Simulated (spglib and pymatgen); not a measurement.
An unreduced description of a crystal follows.

```yaml
crystal:
  lattice:
    - [-2.85766, -2.90820, 13.51852]
    - [-2.85766, 2.90820, -4.50618]
    - [5.71531, -5.81641, 0.00000]
  atoms:
    - { symbol: Cu, position: [0.28913, 0.21722, 0.24785] }
    - { symbol: Cu, position: [0.78913, 0.71722, 0.24785] }
    - { symbol: Li, position: [0.28913, 0.71722, 0.74785] }
    - { symbol: Li, position: [0.78913, 0.21722, 0.24785] }
    - { symbol: O, position: [0.77703, 0.12956, 0.94797] }
    - { symbol: O, position: [0.30123, 0.70216, 0.99637] }
    - { symbol: O, position: [0.30440, 0.26257, 0.51289] }
    - { symbol: O, position: [0.80123, 0.30488, 0.54773] }
    - { symbol: O, position: [0.80440, 0.76349, 0.51335] }
    - { symbol: O, position: [0.27386, 0.17187, 0.98281] }
    - { symbol: O, position: [0.77386, 0.67095, 0.98235] }
    - { symbol: O, position: [0.27703, 0.73228, 0.49933] }
    - { symbol: V, position: [0.03913, 0.23740, 0.13294] }
    - { symbol: V, position: [0.53913, 0.19704, 0.36276] }
```

Q: Determine the space group and list the independent atoms.

A: Orthorhombic, point group mmm, Pearson symbol oI28; the primitive cell holds 14 atoms. Sites, in one of the equivalent choices of origin:

Space group Imma (No. 74); a = 5.7153 Å, b = 5.8164 Å, c = 9.0123 Å, α = β = γ = 90.00°

```csv
atom,site,symmetry,x,y,z
Li,4d,.2/m.,0.2500,0.2500,0.7500
V,4e,mm2,0.0000,0.2500,0.3851
Cu,4a,2/m..,0.0000,0.0000,0.0000
O,8i,.m.,0.2347,0.2500,0.0002
O,8h,m..,0.0000,0.0121,0.2757
```

The structure is the DFT-relaxed one (GGA, GGA+U or r2SCAN) of Materials Project entry mp-505131. (spglib and pymatgen; tolerance 0.01 Å.)
